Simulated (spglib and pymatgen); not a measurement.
```yaml
crystal:
  lattice:
    - [-3.20146, 3.22854, 6.23459]
    - [3.20146, -3.22854, 6.23459]
    - [3.20146, 3.22854, -6.23459]
  atoms:
    - { symbol: In, position: [0.13378, 0.88378, 0.25000] }
    - { symbol: In, position: [0.36622, 0.61622, 0.75000] }
    - { symbol: Ag, position: [0.63124, 0.38124, 0.25000] }
    - { symbol: Ag, position: [0.86876, 0.11876, 0.75000] }
    - { symbol: Te, position: [0.25000, 0.49570, 0.24570] }
    - { symbol: Te, position: [0.75000, 0.00430, 0.25430] }
    - { symbol: Se, position: [0.49394, 0.25000, 0.74394] }
    - { symbol: Se, position: [0.00606, 0.75000, 0.75606] }
```

### Question
Give the reciprocal lattice vectors (with 2π) and the volume of the Brillouin zone.

### Answer
rows in 1/Å:
```
0.0000  0.9731  0.5039
0.9813  0.0000  0.5039
0.9813  0.9731  0.0000
```

Zone volume 0.9623 Å⁻³.

### Question
How many irreducible k-points remain of a Γ-centred 7×7×7 mesh, with time reversal?

### Answer
64 of 343.

### Question
Give a standard band path and its points in this reciprocal basis.

### Answer
This is not unique; one that fits is the path of Hinuma et al. (seekpath, lattice type oI1): Γ–X, X–F_2, Σ_0–Γ, Γ–Y_0, U_0–X, Γ–R, R–W, W–S, S–Γ, Γ–T, T–W.

| point | k1 | k2 | k3 |
|---|---|---|---|
| Γ | 0.0000 | 0.0000 | 0.0000 |
| X | 0.5000 | 0.5000 | -0.5000 |
| F_2 | 0.3159 | 0.6841 | -0.3159 |
| Σ_0 | -0.3159 | 0.3159 | 0.3159 |
| Y_0 | 0.3170 | -0.3170 | 0.3170 |
| U_0 | 0.6830 | 0.3170 | -0.3170 |
| R | 0.0000 | 0.5000 | 0.0000 |
| W | 0.2500 | 0.2500 | 0.2500 |
| S | 0.5000 | 0.0000 | 0.0000 |
| T | 0.0000 | 0.0000 | 0.5000 |

Structure: Materials Project mp-1223961, relaxed with DFT. Worked out with spglib and pymatgen to 0.01 Å.
